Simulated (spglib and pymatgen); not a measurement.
```yaml
crystal:
  lattice:
    - [7.09817, 0.00000, 0.00000]
    - [-3.54909, 6.14720, 0.00000]
    - [0.00000, 0.00000, 10.19765]
  atoms:
    - { symbol: Rb, position: [0.66667, 0.33333, 0.56079] }
    - { symbol: Rb, position: [0.33333, 0.66667, 0.43921] }
    - { symbol: Rb, position: [0.33333, 0.66667, 0.06079] }
    - { symbol: Rb, position: [0.66667, 0.33333, 0.93921] }
    - { symbol: Si, position: [0.75529, 0.13950, 0.25000] }
    - { symbol: Si, position: [0.24471, 0.86050, 0.75000] }
    - { symbol: Si, position: [0.61579, 0.75529, 0.75000] }
    - { symbol: Si, position: [0.38421, 0.24471, 0.25000] }
    - { symbol: Si, position: [0.86050, 0.61579, 0.25000] }
    - { symbol: Si, position: [0.13950, 0.38421, 0.75000] }
    - { symbol: Sn, position: [0.00000, 0.00000, 0.50000] }
    - { symbol: Sn, position: [0.00000, 0.00000, 0.00000] }
    - { symbol: O, position: [0.22172, 0.96443, 0.88600] }
    - { symbol: O, position: [0.77828, 0.03557, 0.11400] }
    - { symbol: O, position: [0.25729, 0.22172, 0.38600] }
    - { symbol: O, position: [0.74271, 0.77828, 0.61400] }
    - { symbol: O, position: [0.03557, 0.25729, 0.88600] }
    - { symbol: O, position: [0.96443, 0.74271, 0.11400] }
    - { symbol: O, position: [0.77828, 0.03557, 0.38600] }
    - { symbol: O, position: [0.22172, 0.96443, 0.61400] }
    - { symbol: O, position: [0.74271, 0.77828, 0.88600] }
    - { symbol: O, position: [0.25729, 0.22172, 0.11400] }
    - { symbol: O, position: [0.96443, 0.74271, 0.38600] }
    - { symbol: O, position: [0.03557, 0.25729, 0.61400] }
    - { symbol: O, position: [0.08865, 0.59103, 0.75000] }
    - { symbol: O, position: [0.91135, 0.40897, 0.25000] }
    - { symbol: O, position: [0.49762, 0.08865, 0.25000] }
    - { symbol: O, position: [0.50238, 0.91135, 0.75000] }
    - { symbol: O, position: [0.40897, 0.49762, 0.75000] }
    - { symbol: O, position: [0.59103, 0.50238, 0.25000] }
```

Problem. Convert this structure to an XYZ file.

Solution. 
```xyz
30
Lattice="7.0982 0.0000 0.0000 -3.5491 6.1472 0.0000 0.0000 0.0000 10.1976" Properties=species:S:1:pos:R:3 pbc="T T T"
Rb     3.5491     2.0491     5.7187
Rb     0.0000     4.0981     4.4789
Rb     0.0000     4.0981     0.6199
Rb     3.5491     2.0491     9.5777
Si     4.8661     0.8575     2.5494
Si    -1.3170     5.2897     7.6482
Si     1.6904     4.6429     7.6482
Si     1.8587     1.5043     2.5494
Si     3.9225     3.7854     2.5494
Si    -0.3734     2.3618     7.6482
Sn     0.0000     0.0000     5.0988
Sn     0.0000     0.0000     0.0000
O     -1.8490     5.9285     9.0351
O      5.3981     0.2187     1.1625
O      1.0394     1.3630     3.9363
O      2.5097     4.7842     6.2614
O     -0.6607     1.5816     9.0351
O      4.2097     4.5656     1.1625
O      5.3981     0.2187     3.9363
O     -1.8490     5.9285     6.2614
O      2.5097     4.7842     9.0351
O      1.0394     1.3630     1.1625
O      4.2097     4.5656     3.9363
O     -0.6607     1.5816     6.2614
O     -1.4684     3.6332     7.6482
O      5.0174     2.5140     2.5494
O      3.2176     0.5449     2.5494
O      0.3315     5.6022     7.6482
O      1.1368     3.0590     7.6482
O      2.4122     3.0882     2.5494
```

The structure is the DFT-relaxed one (GGA, GGA+U or r2SCAN) of Materials Project entry mp-17382. Worked out with spglib and pymatgen to 0.01 Å.
